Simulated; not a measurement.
**Converging shifted k-point meshes: ZnF2 (Cmm2, 6 atoms in the cell)**

```
CELL_PARAMETERS angstrom
      4.67650     0.00000     0.00000
      0.00000     4.67650     0.00000
      0.00000     0.00000     3.11435
ATOMIC_POSITIONS crystal
  Zn 0.00000 0.00000 0.01605
  Zn 0.50000 0.50000 0.50000
  F  0.30300 0.30300 0.00000
  F  0.80300 0.19700 0.50000
  F  0.19700 0.80300 0.50000
  F  0.69700 0.69700 0.00000
```

Computed with PBE, PAW files (plane waves).

Base settings: basis.ecutwfc = 30.9 Ry; kpoints.mp_grid.grid = 5 5 8; hamiltonian.xc = pbe; hamiltonian.pseudopotentials = {kind: paw} (the program's default PAW files); scf.occupations.method = fermi_dirac; scf.occupations.width = 0.0007 Ry.

In this ladder: kpoints.mp_grid.shift = 0.5 0.5 0.5.

Shifted meshes do not hold Γ, so a gap read on them misses any band edge there.

Only quantities that move along the ladder and can be compared are tabulated.

The count of work is k-points × plane waves × bands × iterations; it is no time. Core times come from one kind of shared machine, to one figure; runs under 30 s give none.

The starting cell has typed, rounded lattice constants, without a prior relaxation at this level. Its lattice was rescaled by up to half a per cent. One atom was moved a little off its site on purpose. In the base run, with a pressure of about 9 GPa the cell is away from its equilibrium volume at this level. The program's pressure includes its estimate of the finite-basis (Pulay) stress.

```tsv
kpoints.mp_grid.grid	free energy less the last step's (meV/atom)	pressure (GPa)	largest difference of a force vector from the last step's (eV/Å)	gap on the mesh (eV)	count of work / last	core time / last (rough)
1 1 2	-34.29	8.53	0.034	8.532	0.0013	–
2 2 2	-25.58	8.11	0.059	6.580	0.0026	–
2 2 3	-2.74	8.52	0.001	5.873	0.0052	–
3 3 4	-0.18	8.57	0.001	4.927	0.010	–
3 3 5	-0.02	8.58	0.000	4.777	0.016	–
4 4 5	-0.07	8.58	0.000	4.450	0.023	–
4 4 6	-0.02	8.58	0.000	4.352	0.023	–
5 5 7	-0.02	8.58	0.000	4.126	0.047	–
6 6 8	0.00	8.58	0.000	3.990	0.062	–
6 6 9	0.01	8.58	0.000	3.959	0.078	–
7 7 10	0.00	8.58	0.000	3.878	0.10	–
8 8 11	0.01	8.58	0.000	3.822	0.16	–
8 8 12	0.02	8.58	0.000	3.808	0.16	–
9 9 14	0.00	8.58	0.000	3.763	0.23	–
10 10 15	0.00	8.58	0.000	3.736	0.31	–
11 11 17	0.00	8.58	0.000	3.711	0.42	0.4
13 13 19	0.01	8.58	0.000	3.684	0.64	0.6
14 14 21	0.01	8.58	0.000	3.672	0.80	0.8
15 15 23	0.00	8.58	0.000	3.662	1.0	1
```

Coarsest kpoints.mp_grid.grid that holds the pressure within 0.1 GPa of the last step, with all finer ones: 2 2 3, at 0.0052 of the last step's count of work; the step before is off by 0.47 GPa.

Coarsest kpoints.mp_grid.grid that holds the free energy within 5 meV/atom of the last step, with all finer ones: 2 2 3, at 0.0052 of the last step's count of work; the step before is off by 26 meV/atom.

Keys are those of the program.
